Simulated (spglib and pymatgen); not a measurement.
Simulated powder pattern, Cu Kα1, λ = 1.54056 Å (kinematic, ideal powder, no thermal factors, no anomalous dispersion; the 14 strongest lines at most, above 1 %, up to 2θ = 90°):

```json
[
 {"2θ (°)": "22.76", "I/Imax (%)": "24"},
 {"2θ (°)": "23.86", "I/Imax (%)": "17"},
 {"2θ (°)": "25.74", "I/Imax (%)": "39"},
 {"2θ (°)": "30.74", "I/Imax (%)": "16"},
 {"2θ (°)": "33.06", "I/Imax (%)": "24"},
 {"2θ (°)": "33.20", "I/Imax (%)": "100"},
 {"2θ (°)": "33.99", "I/Imax (%)": "25"},
 {"2θ (°)": "43.12", "I/Imax (%)": "13"},
 {"2θ (°)": "46.48", "I/Imax (%)": "13"},
 {"2θ (°)": "48.14", "I/Imax (%)": "37"},
 {"2θ (°)": "48.83", "I/Imax (%)": "14"},
 {"2θ (°)": "51.70", "I/Imax (%)": "26"},
 {"2θ (°)": "60.33", "I/Imax (%)": "22"},
 {"2θ (°)": "63.32", "I/Imax (%)": "14"}
]
```

To which candidate does the pattern belong?
A. Tm4Zr3O12, P-1 (No. 2), a = 6.2635 Å, b = 6.2963 Å, c = 6.4431 Å, α = 99.81°, β = 98.87°, γ = 99.45°
B. TmMnO3, Pnma (No. 62), a = 5.8124 Å, b = 7.4539 Å, c = 5.2708 Å, α = β = γ = 90.00°
C. TmVO3, Pnma (No. 62), a = 5.6277 Å, b = 7.4866 Å, c = 5.1909 Å, α = β = γ = 90.00°
D. TmMnGe, Pnma (No. 62), a = 6.9589 Å, b = 4.0510 Å, c = 7.8811 Å, α = β = γ = 90.00°

B, TmMnO3, Pnma (No. 62), a = 5.8124 Å, b = 7.4539 Å, c = 5.2708 Å, α = β = γ = 90.00°

Other candidates: TmVO3, DFT-relaxed, Materials Project mp-755258; TmMnGe, DFT-relaxed, Materials Project mp-20114; Tm4Zr3O12, DFT-relaxed, Materials Project mp-1216821.

Structure: Materials Project mp-554270, relaxed with DFT. By spglib and pymatgen, symprec 0.01 Å.
